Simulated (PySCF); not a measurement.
C2H3BF2O, SMILES FB1OC[C@H]1F. Atoms are numbered in the order given.

```xyz
9

F      2.0003    -0.2677     0.3568
B      0.7274    -0.3164     0.0327
O     -0.0659    -1.4199     0.0555
C     -1.2373    -0.6155    -0.3143
C     -0.4159     0.6821    -0.4737
F     -0.7962     1.7219     0.3476
H     -1.7104    -1.0228    -1.2205
H     -1.9583    -0.5678     0.5152
H     -0.3583     1.0444    -1.5135
```
Charge 0, spin multiplicity 1.

Geometry optimised at B3LYP-D3(BJ)/def2-SVP. The structure was generated by enumeration; whether it is a known compound was not checked.

Method: PBE/pcSseg-1 in PySCF.

GIAO shieldings, no solvent; atoms listed in one row are averaged. δ = σ(ref) − σ: ¹⁹F against CFCl3 (σ = 133.6 ppm); ¹¹B against BF3 (σ = 83.9 ppm); ¹⁷O against H2O (σ = 334.3 ppm); ¹³C against TMS (σ = 182.0 ppm); ¹H against TMS (σ = 31.49 ppm), references at their B3LYP-D3(BJ)/def2-TZVP geometries, non-relativistic.

Estimate the chemical shifts. (The exact figures need the calculation; the answer reports its results.)


| nucleus | atoms | count | δ (ppm) |
|---|---|---|---|
| ¹⁹F | F1 | 1 | -100.9 |
| ¹⁹F | F6 | 1 | -269.7 |
| ¹¹B | B2 | 1 | 15.1 |
| ¹⁷O | O3 | 1 | 220.7 |
| ¹³C | C5 | 1 | 90.4 |
| ¹³C | C4 | 1 | 79.0 |
| ¹H | H9 | 1 | 5.48 |
| ¹H | H7 | 1 | 4.83 |
| ¹H | H8 | 1 | 4.75 |
